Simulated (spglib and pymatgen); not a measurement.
**TePtSe in P3m1**

Space group P3m1 (No. 156); a = 3.9077 Å, b = 3.9077 Å, c = 5.3424 Å, α = 90.00°, β = 90.00°, γ = 120.00°

| atom | site | symmetry | x | y | z |
|---|---|---|---|---|---|
| Te | 1a | 3m. | 0.0000 | 0.0000 | 0.2526 |
| Pt | 1b | 3m. | 0.3333 | 0.6667 | 0.9925 |
| Se | 1c | 3m. | 0.6667 | 0.3333 | 0.7549 |

In a 2×2×2 supercell of the conventional cell, repeated periodically, the Te atom at (0.0000, 0.0000, 0.2526) of the first cell is removed; no atom relaxes.

Q: Which space group has the crystal after this change?

A: Trigonal, point group 3m (order 6, from 6), Pearson symbol hP23. Geometry alone; nothing is said of energy. Sites in one of the equivalent settings:

Space group P3m1 (No. 156); a = 7.815 Å, b = 7.815 Å, c = 10.685 Å, α = 90.00°, β = 90.00°, γ = 120.00°

```tsv
atom	site	symmetry	x	y	z
Te	1a	3m.	0.0000	0.0000	0.6263
Te	3d	.m.	0.5000	0.5000	0.1263
Te	3d	.m.	0.5000	0.5000	0.6263
Pt	3d	.m.	0.1667	0.3333	0.4962
Pt	3d	.m.	0.1667	0.3333	0.9962
Pt	1c	3m.	0.6667	0.3333	0.4962
Pt	1c	3m.	0.6667	0.3333	0.9962
Se	3d	.m.	0.3333	0.1667	0.3774
Se	3d	.m.	0.3333	0.1667	0.8774
Se	1b	3m.	0.3333	0.6667	0.3774
Se	1b	3m.	0.3333	0.6667	0.8774
```

Coordinates from mp-1217257 of the Materials Project (computed, not measured). By spglib and pymatgen, symprec 0.01 Å.
